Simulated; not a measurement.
The compound is Te2Mo (1H sheet).

The cell holds 3 atoms: 1 Mo and 2 Te. Its edges and angles: a = 3.467 Å, b = 3.467 Å, c = 31.232 Å, α = 90.0°, β = 90.0°, γ = 120.0°. Vacuum lies along c.

```xyz
3
Lattice="-3.0021 1.7333 0.0000 0.0000 -3.4666 0.0000 0.0000 0.0000 31.2316" Properties=species:S:1:pos:R:3
Mo    0.0000    0.0000    9.6721
Te   -1.0007   -1.7333   11.4670
Te   -1.0007   -1.7333    7.8773
```

The structure was relaxed with LDA. The structure was generated from a model, not taken from a measurement. The runs that relaxed it are not among those shown. The program's search for lower electronic states was switched off, so nothing shows that the state found is the lowest. Spin-orbit coupling is left out unless a run names it. PAW set soft_2, made with PBE.

A constrained-RPA run (non-magnetic LDA; Mo d + anion p, bands v7 to c4, 6×6×1 mesh, medium accuracy) builds 11 functions on bands 10 eV wide, with 14.0 electrons in the window. The bare on-site interaction is 12.9 eV and the bare J 0.48 eV.

Q: Estimate U, U′ and J.

On the Mo d shell, U = 5.76 eV (45 % of the bare value), U′ = 5.06 eV, J = 0.36 eV.

The parent state is non-magnetic and the interaction static (zero frequency); U depends on the window and the orbitals, so it belongs to this model alone. A window that holds the anion p bands defines a model with explicit ligands; its U belongs to that model and is not the U of DFT+U.

The run (SCF and constrained RPA, LDA, Te2Mo, 3 atoms, k-mesh 9×9×1, cutoff 420 eV, screening k-mesh 6×6×1) took 7.2 min on 8 threads of Arm Neoverse V2, shared host.

[Paths, hosts, dates, memory and timing lines, banners, echoed tables and standing remarks are left out of the program output.]

[Logs are printed without paths, hosts, clocks, repeated set-up lines and the standing remarks that a program may print on its own settings, such as how far it seeks lower states.]

[Runs of the session that timed out or met a known fault of the program may be left out.]

[Hosts, paths, dates, database ids (printed as entryN), source tags and the programs' standing remarks are cut or masked in the printed files.]
